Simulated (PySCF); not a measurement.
Computed shifts of a molecule C2H3BF2O, PBE/pcSseg-1 (PySCF), GIAO, gas phase, equivalent atoms averaged, in ppm (number of nuclei): ¹⁹F: -100.9 (1), -269.7 (1). ¹³C: 90.4 (1), 79.0 (1). ¹H: 5.48 (1), 4.83 (1), 4.75 (1). References: ¹⁹F against CFCl3 (σ = 133.6 ppm); ¹¹B against BF3 (σ = 83.9 ppm); ¹⁷O against H2O (σ = 334.3 ppm); ¹³C against TMS (σ = 182.0 ppm); ¹H against TMS (σ = 31.49 ppm), references at their B3LYP-D3(BJ)/def2-TZVP geometries, non-relativistic. Geometry optimised at B3LYP-D3(BJ)/def2-SVP. Other conformers were not sampled.

### Question
Which structure fits?
A. C=COB(F)F
B. CC(=O)B(F)F
C. O=CCB(F)F
D. FB1OC[C@H]1F

### Answer
D, FB1OC[C@H]1F
